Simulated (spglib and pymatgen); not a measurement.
Simulated powder pattern, Co Kα, λ = 1.79026 Å (kinematic, ideal powder, no thermal factors, no anomalous dispersion; the 14 strongest lines at most, above 1 %, up to 2θ = 90°):

```tsv
2θ (°)	I/Imax (%)
25.93	24
27.16	77
37.90	100
38.79	32
47.25	53
53.31	12
56.03	14
60.85	18
62.73	18
63.35	24
67.86	13
69.64	22
87.37	21
89.03	11
```

Problem. Which structure gives this pattern?
(A) LaBRh3, Pm-3m (No. 221), a = b = c = 4.2619 Å, α = β = γ = 90.00°
(B) LaCoC2, Cc (No. 9), a = 5.4577 Å, b = 5.4613 Å, c = 7.4082 Å, α = γ = 90.00°, β = 102.40°
(C) La3TlC, Pm-3m (No. 221), a = b = c = 5.2408 Å, α = β = γ = 90.00°
(D) La(BC)2, P4/mbm (No. 127), a = b = 5.3906 Å, c = 3.9903 Å, α = β = γ = 90.00°

Solution. D, La(BC)2, P4/mbm (No. 127), a = b = 5.3906 Å, c = 3.9903 Å, α = β = γ = 90.00°

Other candidates: LaCoC2, DFT-relaxed, Materials Project mp-1078624; La3TlC, DFT-relaxed, Materials Project mp-7159; LaBRh3, DFT-relaxed, Materials Project mp-3088.

The structure is the DFT-relaxed one (GGA, GGA+U or r2SCAN) of Materials Project entry mp-10852. Worked out with spglib and pymatgen to 0.01 Å.
